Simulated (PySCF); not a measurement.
Gas-phase reaction: Si + 3 C3H8 ⇌ CH3SiH + 2 C4H10 (n-butane)

Computed with PySCF and rigid-rotor harmonic-oscillator thermochemistry at 1 bar. † marks an energy on the PBE0/def2-TZVP geometry and frequencies; other levels use their own. MP2 freezes the core. 6-31G* has spherical d functions here. Open shells (unrestricted): Si (multiplicity 3); the rest are closed-shell singlets. Spin-orbit splitting is ignored; it lowers the true energy and changes the entropy of Si. B3LYP is the form with VWN-RPA correlation. CH3SiH: computed as isolated molecules; such fragments, hydroxides, amides, oligomers or adducts are transient or little studied in the gas. MP2 isn't extrapolated to the basis-set limit.

HF/def2-TZVP† gives ΔH°(298 K) = -78 kJ.

### Question
What do PBE0/def2-TZVP, B3LYP/6-31G*, MP2/def2-SVP† give?

### Answer
PBE0/def2-TZVP: -172 kJ; B3LYP/6-31G*: -154 kJ; MP2/def2-SVP†: -147 kJ. For scale, ΔH°(298 K) is -78 kJ at this level, -194 kJ at ωB97M-V/def2-TZVP†, and runs from -247 to -67 kJ over the 18 levels computed.
